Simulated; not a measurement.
Input file for the program: R-B3LYP-D3(BJ)/def2-TZVP on CH6GeO (SMILES [CH3][GeH2][OH]).

Input for the program:
```yaml
crystal:
  periodic: [false, false, false]
  atoms:
    - {symbol: Ge, position_ang: [-0.55557540, 0.62877491, 0.05031724]}
    - {symbol: C, position_ang: [1.18048816, -0.29779342, 0.03996707]}
    - {symbol: O, position_ang: [-1.77479713, -0.40669570, -0.62034413]}
    - {symbol: H, position_ang: [-0.66910950, 1.79979684, -0.86986226]}
    - {symbol: H, position_ang: [-0.99649172, 1.00919064, 1.44531496]}
    - {symbol: H, position_ang: [1.30500606, -0.97158429, 0.91654768]}
    - {symbol: H, position_ang: [1.97107555, 0.40570925, 0.06256530]}
    - {symbol: H, position_ang: [1.31029818, -0.91184893, -0.83517471]}
    - {symbol: H, position_ang: [-1.82346498, -1.32253862, -0.30893519]}
basis:
  gaussian:
    orbitals: def2-TZVP
hamiltonian:
  xc: b3lyp
  dispersion: d3bj
relax: {f_tol: 0.003, max_steps: 120}
```

**Question.** Give the final energy of this run.

**Answer.** -2194.0763 hartree.

**Question.** How many basis functions does it have, and what does it roughly cost on one machine?

**Answer.** 146 functions; roughly 60 core-seconds.
